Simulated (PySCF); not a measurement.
Gas-phase reaction: 3 H₂CSiH₂ + 2 C₃H₈ = 3 (CH₃)₂SiH₂ + C₃H₄ (allene)

Method: PySCF energies plus ideal-gas RRHO corrections (1 bar). † marks an energy on the PBE0/def2-TZVP geometry and frequencies. All species are closed-shell singlets. B3LYP is the form with VWN-RPA correlation. H₂CSiH₂: computed as isolated molecules; such fragments, hydroxides, amides, oligomers or adducts are transient or little studied in the gas.

PBE/def2-TZVP† gives ΔH°(298 K) = -429 kJ.

**Question.** What do r2SCAN/def2-TZVP†, HF/def2-TZVP†, B3LYP/def2-TZVP† give?

**Answer.** r2SCAN/def2-TZVP†: -460 kJ; HF/def2-TZVP†: -486 kJ; B3LYP/def2-TZVP†: -437 kJ. For scale, ΔH°(298 K) is -429 kJ at this level, -465 kJ at ωB97M-V/def2-TZVP†, and runs from -486 to -245 kJ over the 20 levels computed.
